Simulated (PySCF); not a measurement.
Gas-phase reaction: 3 SiCl + 3 SiH₂Cl ⇌ 2 H₃SiSiCl₃ + 2 Si

Energies from PySCF, thermal terms from the rigid-rotor harmonic-oscillator model, ideal gas at 1 bar. † marks an energy on the PBE0/def2-TZVP geometry and frequencies; other levels use their own. MP2 and CCSD(T) freeze the core. 6-31G* has spherical d functions here. Open shells (unrestricted): SiCl (multiplicity 2), SiH₂Cl (multiplicity 2), Si (multiplicity 3); the rest are closed-shell singlets. Spin-orbit splitting is ignored; it lowers the true energy and changes the entropy of SiCl, Si. SiH₂Cl, H₃SiSiCl₃: computed as isolated molecules; such fragments, hydroxides, amides, oligomers or adducts are transient or little studied in the gas. MP2 isn't extrapolated to the basis-set limit. CCSD(T) isn't extrapolated to the basis-set limit.

```tsv
level	ΔH°(298 K), kJ
CCSD(T)/def2-SVP†	?
HF/6-31G*	-429
M06-2X/def2-TZVP†	-468
MP2/def2-SVP†	?
PBE0/def2-QZVP†	?
PBE0/def2-TZVP	?
r2SCAN/def2-TZVP†	-484
ωB97M-V/def2-TZVP†	-516
```

Q: What belongs in the gaps?

A: 
- CCSD(T)/def2-SVP†, ΔH°(298 K), kJ: -521
- MP2/def2-SVP†, ΔH°(298 K), kJ: -553
- PBE0/def2-QZVP†, ΔH°(298 K), kJ: -475
- PBE0/def2-TZVP, ΔH°(298 K), kJ: -480
